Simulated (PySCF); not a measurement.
Gas-phase reaction: 4 SnHF3 ⇌ 3 SnF2 + 6 F + SnH4

Energies from PySCF (xtb for GFN2), thermal terms from the rigid-rotor harmonic-oscillator model, ideal gas at 1 bar. † marks an energy on the PBE0/def2-TZVP geometry and frequencies; other levels use their own. CCSD(T) freezes the core. Open shells (unrestricted): F (multiplicity 2, electronic degeneracy 6); the rest are closed-shell singlets. GFN2 has no spin-polarisation term. Spin-orbit splitting is ignored; it lowers the true energy and changes the entropy of F. Sn: scalar-relativistic def2 core potential, no spin-orbit coupling. SnHF3: computed as isolated molecules; such fragments, hydroxides, amides, oligomers or adducts are transient or little studied in the gas. CCSD(T) isn't extrapolated to the basis-set limit; its ΔH°(298 K) is 2010.1 kJ in def2-SVP and 2145.1 kJ in def2-TZVPP. The harmonic model lacks anharmonicity and excited electronic states, which grow with temperature; levels with a mode under 35 cm⁻¹ are left out.

ΔH° and ΔS° at 298 K: BLYP/def2-TZVP† 2112 kJ, 788 J/K; CCSD(T)/def2-SVP† 2010 kJ, 788 J/K; GFN2-xTB 1333 kJ, 723 J/K; HF/def2-TZVP† 1443 kJ, 788 J/K.

Question: With the heat capacities included, give log10 K (1 bar) at 1000, 1200, 1400, 1600, 2500 K from BLYP/def2-TZVP†, CCSD(T)/def2-SVP†, GFN2-xTB, HF/def2-TZVP†.

Answer: 
```csv
T (K),BLYP/def2-TZVP†,CCSD(T)/def2-SVP†,GFN2-xTB,HF/def2-TZVP†
1000,-69.3,-64.0,-32.5,-34.4
1200,-51.0,-46.6,-21.1,-21.9
1400,-38.0,-34.2,-13.0,-13.0
1600,-28.2,-24.9,-7.0,-6.4
2500,-3.7,-1.6,8.1,10.2
```
